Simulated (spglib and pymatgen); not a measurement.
Ce₂Ni₁₂As₇ structure problem

This cell was written in a non-standard basis with a shifted origin.

```
CELL_PARAMETERS angstrom
      6.64969    -0.72140     7.67174
      0.69009     3.07832    -2.28880
     -8.55044     3.37969     1.96750
ATOMIC_POSITIONS crystal
  As 0.91721 0.87447 0.18940
  As 0.20461 0.66187 0.58440
  As 0.40211 0.35937 0.36320
  As 0.80344 0.76070 0.47697
  As 0.09101 0.04827 0.87830
  As 0.50971 0.96697 0.07580
  As 0.69601 0.15327 0.77070
  Ce 0.13678 0.59403 0.14363
  Ce 0.47011 0.42737 0.81030
  Ni 0.42251 0.87977 0.52140
  Ni 0.08121 0.03847 0.62810
  Ni 0.75901 0.21627 0.05160
  Ni 0.91851 0.37577 0.38080
  Ni 0.22881 0.68607 0.85790
  Ni 0.59221 0.04947 0.36190
  Ni 0.36951 0.32677 0.09440
  Ni 0.65231 0.60957 0.60360
  Ni 0.85481 0.81207 0.91090
  Ni 0.18601 0.14327 0.42560
  Ni 0.89961 0.35687 0.68820
  Ni 0.67681 0.63407 0.19920
```

Problem. Find the space group, the conventional cell and the occupied Wyckoff positions.

Solution. Hexagonal, point group -6, Pearson symbol hP21; the primitive cell holds 21 atoms. Sites, in one of the equivalent choices of origin:

Space group P-6 (No. 174); a = b = 9.402 Å, c = 3.898 Å, α = β = 90.00°, γ = 120.00°

```json
[
 {"atom": "Ce", "site": "1a", "symmetry": "-6..", "x": "0.0000", "y": "0.0000", "z": "0.0000"},
 {"atom": "Ce", "site": "1d", "symmetry": "-6..", "x": "0.3333", "y": "0.6667", "z": "0.5000"},
 {"atom": "Ni", "site": "3j", "symmetry": "m..", "x": "0.2841", "y": "0.3847", "z": "0.0000"},
 {"atom": "Ni", "site": "3j", "symmetry": "m..", "x": "0.3889", "y": "0.1822", "z": "0.0000"},
 {"atom": "Ni", "site": "3k", "symmetry": "m..", "x": "0.0476", "y": "0.2889", "z": "0.5000"},
 {"atom": "Ni", "site": "3k", "symmetry": "m..", "x": "0.5705", "y": "0.1221", "z": "0.5000"},
 {"atom": "As", "site": "3j", "symmetry": "m..", "x": "0.0680", "y": "0.4471", "z": "0.0000"},
 {"atom": "As", "site": "3k", "symmetry": "m..", "x": "0.2655", "y": "0.2259", "z": "0.5000"},
 {"atom": "As", "site": "1e", "symmetry": "-6..", "x": "0.6667", "y": "0.3333", "z": "0.0000"}
]
```

Coordinates from mp-1191623 of the Materials Project (computed, not measured). (spglib and pymatgen; tolerance 0.01 Å.)
